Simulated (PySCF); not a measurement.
Gas-phase reaction: 2 C2F5 + 3 F2 → 4 CF4

Computed with PySCF and rigid-rotor harmonic-oscillator thermochemistry at 1 bar. † marks an energy on the PBE0/def2-TZVP geometry and frequencies. MP2 freezes the core. Open shells (unrestricted): C2F5 (multiplicity 2); the rest are closed-shell singlets. C2F5: computed as isolated molecules; such fragments, hydroxides, amides, oligomers or adducts are transient or little studied in the gas. MP2 isn't extrapolated to the basis-set limit.

```csv
level,"ΔH°(298 K), kJ"
BLYP/def2-TZVP†,[?]
M06-2X/def2-TZVP†,-2012
MP2/def2-SVP†,-2086
MP2/def2-TZVPP†,[?]
PBE/def2-TZVP†,-1831
```

Question: Some entries are withheld; supply them.

Answer: 
- BLYP/def2-TZVP†, ΔH°(298 K), kJ: -1777
- MP2/def2-TZVPP†, ΔH°(298 K), kJ: -2035
